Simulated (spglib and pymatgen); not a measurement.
Space group P2₁/m (No. 11); a = 5.2641 Å, b = 6.5768 Å, c = 9.0526 Å, α = 90.00°, β = 91.32°, γ = 90.00°

| atom | site | symmetry | x | y | z |
|---|---|---|---|---|---|
| Na | 4f | 1 | 0.7626 | 0.0040 | 0.2263 |
| Fe | 2e | m | 0.2143 | 0.7500 | 0.3572 |
| P | 2e | m | 0.2828 | 0.2500 | 0.4274 |
| C | 2e | m | 0.2732 | 0.7500 | 0.0814 |
| O | 2e | m | 0.6899 | 0.2500 | 0.0549 |
| O | 2e | m | 0.0484 | 0.7500 | 0.1410 |
| O | 2e | m | 0.4611 | 0.7500 | 0.1815 |
| O | 4f | 1 | 0.2036 | 0.0591 | 0.3385 |
| O | 2e | m | 0.1525 | 0.2500 | 0.5804 |
| O | 2e | m | 0.5788 | 0.2500 | 0.4545 |

Question: Describe the stacking of atomic layers parallel to (010) and the surface mesh of an ideal cut.

Answer: Surface mesh 5.264 Å × 9.053 Å, angle 91.3°, area 47.64 Å². The stacking repeats (up to a lateral shift) every 6.577 Å. Layers (atoms within 0.1 Å grouped), per mesh:

```
layer  height (Å)      atoms  gap to next (Å)
-----  ----------  ---------  ---------------
1            0.00          O             0.39
2            0.39        Na2             0.39
3            0.78          O             1.26
4            2.03  C Fe O5 P             1.26
5            3.29          O             0.39
6            3.68        Na2             0.39
7            4.07          O             1.26
8            5.32  C Fe O5 P             1.26
```

The structure is the DFT-relaxed one (GGA, GGA+U or r2SCAN) of Materials Project entry mp-1176399. Analysis: spglib and pymatgen, 0.01 Å.
